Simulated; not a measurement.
Output of an unnamed-code run (abridged):

```
WARN the atoms were moved onto the symmetric positions of the space group found under crystal.symmetry.tolerance 1.0e-5 (fractional …
WARN basis.ecutwfc = 420 eV, the default
WARN dft: RAYON_NUM_THREADS=1 ignored (pool sized by the plan → 1); use --threads N
scf.n_bands auto-derived: 51 (N_el = 82.0; filled up to band 41; 50 by the electrons, moments and atoms)
Pseudopotentials: kind: paw
Pseudopotential: In, paw, valence charge 13
Pseudopotential: Sb, paw, valence charge 15
Crystal: 6 atoms, lattice volume = 168.505 Å³
Basis set: ecut = 420 eV, 3281 PW (Γ)
Bands: 51, of which v1, the nominal top of the filled ones, is band 41 counted from 1 (40 counted from 0)
Symmetry: 24 space group operations
Space group: P63/mmc (ITA 194), of the structure as read, at distance tolerance 5.5e-5 Å
k-points: 15 of 100
PAW frozen core: In, regenerated for the run's functional, and the local potential with it
PAW frozen core: Sb, regenerated for the run's functional, and the local potential with it
Initial density: superposition of atomic densities (chi_scale 0.1, normalization cell, long waves kept (reshape's long-wave potential 0.00 eV rms))
Initial wavefunctions: pseudopotential atomic-orbital guess
Eigensolver: davidson
Functional: x = slater, c = lda
SCF iter   1: F=—  HF=-34500.730723 eV  |F-HF|=—  |Δ(HF+E_count)|=         —  Δρ=1.37e-2  dr2=4.47e-1  ethr=3.10e-3  ⟨swp⟩=7.3  Hψ=2946  notcnv=0  defer=1
all-band conjugate gradients solve this SCF's bands
preconditioner: auto → Kerker (q_TF=auto, 2.420 Å⁻¹)
SCF iter   2: F=—  HF=-34500.573461 eV  |F-HF|=—  |Δ(HF+E_count)|=   1.57e-1  Δρ=7.56e-3  dr2=1.30e-1  ethr=5.45e-4  ⟨swp⟩=2.0  Hψ=1646  notcnv=0  defer=1
SCF iter   3: F=—  HF=-34500.529252 eV  |F-HF|=—  |Δ(HF+E_count)|=   4.42e-2  Δρ=2.05e-3  dr2=8.18e-3  ethr=1.58e-4  ⟨swp⟩=2.0  Hψ=1380  notcnv=0  defer=1
SCF iter   4: F=—  HF=-34500.526624 eV  |F-HF|=—  |Δ(HF+E_count)|=   2.63e-3  Δρ=3.46e-4  dr2=3.52e-4  ethr=9.97e-6  ⟨swp⟩=2.4  Hψ=1141  notcnv=0  defer=1
SCF iter   5: F=—  HF=-34500.526535 eV  |F-HF|=—  |Δ(HF+E_count)|=   8.94e-5  Δρ=7.10e-5  dr2=1.43e-5  ethr=4.30e-7  ⟨swp⟩=2.6  Hψ=1245  notcnv=0  defer=1
SCF iter   6: F=—  HF=-34500.526523 eV  |F-HF|=—  |Δ(HF+E_count)|=   1.21e-5  Δρ=3.03e-5  dr2=1.17e-6  ethr=1.75e-8  ⟨swp⟩=2.0  Hψ=1392  notcnv=0  defer=2
SCF iter   7: F=-34500.526522 eV  HF=-34500.526522 eV  |F-HF|=2.28e-8  |Δ(HF+E_count)|=   1.93e-7  Δρ=6.55e-6  dr2=9.72e-8  ethr=1.22e-10  ⟨swp⟩=8.7  Hψ=3537  notcnv=0
SCF 1 converged in 7 iterations: F = -34500.526522 eV  dr2 = 9.72e-8
SCF converged after 7 iterations
Free energy (F): -34500.526522 eV
Harris-Foulkes:  -34500.526522 eV  (|F-HF|=2.28e-8)
Internal energy: -34500.389811 eV  (E = F + TS)
E sigma→0 (E₀):  -34500.458167 eV
Entropy (-TS):   -0.136711 eV (-22.785 meV/atom)
Fermi energy:    9.642658 eV
--- Per-component energies (eV) ---
  E_band       = -462.077207
  E_kinetic    = 1192.962922
  E_local      = -7221.449516  (includes V_loc(G=0)·N_el)
  E_nonlocal   = 2106.410861
  E_hartree    = 2908.656370
  E_xc         = -768.056850
  E_vxc        = -547.360812  (∫ρ·V_xc dr)
  E_paw        = -25052.571885  (= ΣΔE_a)
  E_vpaw       = -1809.963449  (= ΣTr[D̂ρ^β])
  E_aug_tail   = 0.000554  (compensation charges beyond the density's cutoff)
  E_ewald      = -7668.598027
  E_core_change = 2.255760  (= ΣΔE_core)
  E_smearing   = -0.136711  (= −TS)
  E_closure    = 0.000000  (closes the sum)
  Σ components = -34500.526522   (vs F -34500.526522, Δ=0.00e0)
--- Forces (eV/Å), atoms counted from 1 ---
  atom   1  In    -0.00000000     0.00000000    -0.00000000
   [... zero for the other atoms too ...]
  max |Σ_I F_I| component: 4.73e-30 eV/Å
--- Stress (GPa, compression-positive) ---
       -4.170636       0.000000      -0.000000
        0.000000      -4.170636      -0.000000
       -0.000000      -0.000000      -3.691621
  P = ⅓ Tr σ = -4.0110 GPa (-40.110 kbar)
  The stress holds the Pulay correction. Without it, at fixed plane waves, as pw.x and ABINIT print it: P = -4.0290 GPa
--- Band table (eV; the first three rows and the last of 15) ---
  k-point 0: bands = ["-19.1846", "-19.1846", "-19.1846", "-19.1846", "-19.1345", "-19.1345", "-19.1325", "-19.1325", "-19.1224", "-19.1218", "-5.0349", "-5.0074", "-5.0074", "-4.9513", "-4.9513", "-4.8723", "-4.8712", "-4.8712", "-4.8465", [...]
  k-point 1: bands = ["-19.1846", "-19.1846", "-19.1846", "-19.1846", "-19.1342", "-19.1342", "-19.1328", "-19.1328", "-19.1222", "-19.1218", "-4.9933", "-4.9894", "-4.9894", "-4.9454", "-4.9454", "-4.8875", "-4.8875", "-4.8782", "-4.8782", [...]
  k-point 2: bands = ["-19.1846", "-19.1846", "-19.1846", "-19.1846", "-19.1335", "-19.1335", "-19.1335", "-19.1335", "-19.1220", "-19.1220", "-4.9486", "-4.9486", "-4.9486", "-4.9486", "-4.9093", "-4.9093", "-4.9093", "-4.9093", "-4.8983", [...]
  k-point 14: bands = ["-19.1848", "-19.1848", "-19.1846", "-19.1846", "-19.1336", "-19.1336", "-19.1336", "-19.1336", "-19.1217", "-19.1217", "-4.9484", "-4.9484", "-4.9132", "-4.9132", "-4.9032", "-4.9032", "-4.8848", "-4.8848", "-4.8670", [...]
```

The structure:

```
CELL_PARAMETERS angstrom
      5.37990     0.00000     0.00000
     -2.68995     4.65913     0.00000
      0.00000     0.00000     6.72255
ATOMIC_POSITIONS crystal
  In 0.66667 0.33333 0.25000
  In 0.33333 0.66667 0.75000
  In 0.00000 0.00000 0.50000
  In 0.00000 0.00000 0.00000
  Sb 0.66667 0.33333 0.75000
  Sb 0.33333 0.66667 0.25000
```

Task: Reconstruct the input of this run.

Result: Other spellings and defaults could give the same log, and not every line can be read from it. The input that was run (DFT, LDA (PW92), plane waves, PAW files made with PBE):

Input for a build of the unnamed code from before 0.2:
```yaml
# In2Sb
crystal:
  lattice:
    - [5.379900, 0.000000, 0.000000]
    - [-2.689950, 4.659130, 0.000000]
    - [0.000000, 0.000000, 6.722550]
  atoms:
    - { symbol: In, position: [0.666667, 0.333333, 0.250000] }
    - { symbol: In, position: [0.333333, 0.666667, 0.750000] }
    - { symbol: In, position: [0.000000, 0.000000, 0.500000] }
    - { symbol: In, position: [0.000000, 0.000000, 0.000000] }
    - { symbol: Sb, position: [0.666667, 0.333333, 0.750000] }
    - { symbol: Sb, position: [0.333333, 0.666667, 0.250000] }
kpoints:
  mp_grid:
    grid: [5, 5, 4]
hamiltonian:
  xc: lda
  pseudopotentials:
    paw: { folder: ./paw }
    kind: paw
scf:
  occupations:
    method: fermi_dirac
    width: 0.136
output:
  forces: true
  eigenvalues: true
  stress: true
```

The starting cell comes from a database of computed structures (which also holds hypothetical and non-ambient phases and stackings), without a prior relaxation at this level. Spin-orbit coupling is off. With a pressure of about -4 GPa the cell is away from its equilibrium volume at this level. The unnamed code's pressure includes its estimate of the finite-basis (Pulay) stress. The run gives no clean gap (levels at the Fermi energy touch, overlap or are partly filled at this smearing), which alone does not show that the compound is a metal.

The unnamed code is a first-principles code.
